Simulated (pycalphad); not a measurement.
Phase fractions of Al-57.9W (at.%)

Source of the numbers: pycalphad with the COST 507 light-alloy database (1999); pressure 1 atm. No gas phase is included, though pure Al would boil below 3050 K. The data set is of 1999 and partly superseded. Phase fractions are per mole of atoms. Diffusion is slow at the low end, where real alloys seldom reach equilibrium.

| T (K) | LIQUID | BCC_A2 | AL2W | AL4W |
|---|---|---|---|---|
| 3050 | 0.734 | 0.266 | - | - |
| 2950 | 0.692 | 0.308 | - | - |
| 2850 | 0.659 | 0.341 | - | - |
| 2750 | 0.632 | 0.368 | - | - |
| 2650 | 0.609 | 0.391 | - | - |
| 2550 | 0.589 | 0.411 | - | - |
| 2450 | 0.572 | 0.428 | - | - |
| 2350 | 0.555 | 0.445 | - | - |
| 2250 | 0.540 | 0.460 | - | - |
| 2150 | 0.525 | 0.475 | - | - |
| 2050 | 0.510 | 0.490 | - | - |
| 1950 | 0.494 | 0.506 | - | - |
| 1850 | - | 0.439 | 0.561 | - |
| 1750 | - | 0.449 | 0.551 | - |
| 1650 | - | 0.466 | 0.534 | - |
| 1550 | - | 0.588 | - | 0.412 |
| 1450 | - | 0.573 | - | 0.427 |
| 1350 | - | 0.560 | - | 0.440 |
| 1250 | - | 0.548 | - | 0.452 |
| 1150 | - | 0.538 | - | 0.462 |
| 1050 | - | 0.529 | - | 0.471 |
| 950 | - | 0.521 | - | 0.479 |
| 850 | - | 0.513 | - | 0.487 |
| 750 | - | 0.505 | - | 0.495 |
| 650 | - | 0.498 | - | 0.502 |
| 550 | - | 0.491 | - | 0.509 |

Database names, with the compositions (at.%) that they take in these runs: AL2W: Al 67 W 33; AL4W: Al 80 W 20. BCC_A2 is bcc.
